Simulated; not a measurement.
Molecule: cyanogen, C2N2 (charge 0, singlet). 
Coordinates optimised at B3LYP-D3(BJ)/def2-TZVP:
```xyz
4

N      0.0000     0.0000    -1.8403
C      0.0000     0.0000    -0.6880
C      0.0000     0.0000     0.6880
N      0.0000     0.0000     1.8403
```
Charge 0, spin multiplicity 1.

Basis-set convergence of Hartree-Fock and CCSD correlation energies (hartree) with the program. Cores are frozen in the correlated levels unless marked. No spin-orbit coupling. Non-relativistic.

The Hartree-Fock reference is unstable (checked in the largest basis), which strains HF and MP2. 

```csv
basis,functions,E(HF),"E(corr, CCSD)"
cc-pVDZ,-,-184.60446,-0.55793
cc-pVTZ,120,-184.64968,-0.66525
cc-pVQZ,220,-184.66152,-0.70083
```

Extrapolating the two largest sets (X = 3 and 4) as X^-3: E(corr) = (64·(-0.70083) - 27·(-0.66525))/37 = -0.7268 Eh, an estimate of the basis-set limit. The largest set recovers 96.4 % of it, the smallest 76.8 %.
